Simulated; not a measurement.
We look at the energy of the free Co(0001) sheet (cell A) over Co (hcp, P6₃/mmc). Reaction: 2 Co (hcp) → cell A. Negative: the products are lower in energy. The value is per atom of the right-hand side.

Cell A: a sheet of composition Co2 laid out as a (0001) plane of Co (hcp, P6₃/mmc), 2 atoms, hexagonal cell of 2.49 Å (5.4 Å²), symmetry P-3m1, 1.9 Å thick under 16 Å of vacuum, in-plane vectors held at the crystal's; planes from bottom to top: Co × 2; all atoms within 0.5 Å of the crystal's sites, so no reconstruction; a model cell; spin state with PBE: parallel moments, net moment 3.4 μB a cell, k-point mesh 21×21×1.
```yaml
crystal:
  lattice:
    - [2.49334, 0.00000, 0.00000]
    - [1.24667, 2.15929, 0.00000]
    - [0.00000, 0.00000, 18.01397]
  atoms:
    - { symbol: Co, position: [0.66667, 0.66667, 0.44682] }
    - { symbol: Co, position: [0.00000, 0.00000, 0.55318] }
```

Reference: Co (hcp, P6₃/mmc), 2 atoms in the cell, a perfect crystal on lattice vectors that match the other cells'; spin state with PBE: parallel moments, net moment 3.2 μB a cell, k-point mesh 21×21×11 on the run's own vectors.

Computed with an electronic-structure code (plane waves, PAW), the program's default PAW set, cutoff 420 eV, 500 eV for r2SCAN. The structures are at rest with PBE, within the held lattices; other levels are single points on them. Neutral cells; Fermi-Dirac smearing of at most 0.10 eV in the solids, energies taken to zero width. The lattices are those relaxed with PBE or held as stated, so at other levels the solids can be strained, which adds to the spread. A dispersion term (D3(BJ), or D4 for r2SCAN) was computed beside these levels and is taken off wherever the name lacks it. No zero-point or thermal terms. Spin states are those reached from the starting moments, not proven ground states. The state moves with the level: Co (hcp) has a net moment of 3.5 μB with r2SCAN and 3.2 μB with PBE. Cell A has symmetry P-3m1 and got no random move, so less symmetric positions, which may lie lower, weren't tried.

Question: What value does r2SCAN give?

Answer: 745 meV/atom, for 2 Co (hcp) → cell A.

Question: List the value at the remaining levels and say how far they part.

Answer: 
| Method | value (meV/atom) | less r2SCAN |
|---|---|---|
| PBE | 704 | -41 |

The levels span 41 meV/atom, from PBE (704) to r2SCAN (745).

The program is an electronic-structure code.
